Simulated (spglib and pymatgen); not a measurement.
Simulated powder pattern, Co Kα, λ = 1.79026 Å (kinematic, ideal powder, no thermal factors, no anomalous dispersion; the 14 strongest lines at most, above 1 %, up to 2θ = 90°):

```tsv
2θ (°)	I/Imax (%)
46.40	100
46.45	99
53.69	33
54.37	64
79.94	45
80.43	11
80.57	11
```

To which candidate does the pattern belong?
A) GePt, Pnma (No. 62), a = 5.7560 Å, b = 3.7300 Å, c = 6.1116 Å, α = β = γ = 90.00°
B) WSe2, P6₃/mmc (No. 194), a = b = 3.3199 Å, c = 13.7372 Å, α = β = 90.00°, γ = 120.00°
C) PtS2, P-3m1 (No. 164), a = b = 3.5487 Å, c = 5.5971 Å, α = β = 90.00°, γ = 120.00°
D) Pt2W, Immm (No. 71), a = 2.7727 Å, b = 3.9644 Å, c = 8.3065 Å, α = β = γ = 90.00°

D, Pt2W, Immm (No. 71), a = 2.7727 Å, b = 3.9644 Å, c = 8.3065 Å, α = β = γ = 90.00°

Other candidates: PtS2, DFT-relaxed, Materials Project mp-762; WSe2, DFT-relaxed, Materials Project mp-1821; GePt, DFT-relaxed, Materials Project mp-542640.

Coordinates from mp-1018129 of the Materials Project (computed, not measured). (spglib and pymatgen; tolerance 0.01 Å.)
